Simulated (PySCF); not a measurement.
Re(O)3(Cl) anion (ClO3Re), SMILES [Cl][Re](=[O])(=[O])=[O] (connectivity only; charge and spin as stated), charge -1, multiplicity 2. Coordinates come from a B3LYP-D3(BJ)/def2-SVPD optimisation. The spin state was assumed, not searched. The isomer is the one that the SMILES or the coordinates give; other isomers of the formula were not compared. The def2 effective core potentials stand for the cores of Re; spin–orbit coupling is left out.

These are B3LYP-D3(BJ)/def2-SVPD (PySCF 2.14.0) values and carry that method's errors.

Harmonic wavenumbers (cm⁻¹): 108, 148, 239, 264, 289, 327, 858, 907, 952. Rotational constants (GHz): 4.114, 1.862, 1.719; symmetry number 1.

Work out the zero-point energy and the ideal-gas rigid-rotor harmonic-oscillator thermochemistry at 298.15 K and 1 atm.

ZPE = ½ Σ hcν = ½ × 4090 cm⁻¹ = 24.46 kJ/mol. H − E(el) = 43.09 kJ/mol. Entropy in J/(mol K): translation 178.55, rotation 115.45, vibration 52.85, spin 5.76, total 352.61. G − E(el) = -62.04 kJ/mol. Cp = 84.17 J/(mol K). Modes under 150 cm⁻¹ make the vibrational entropy uncertain.
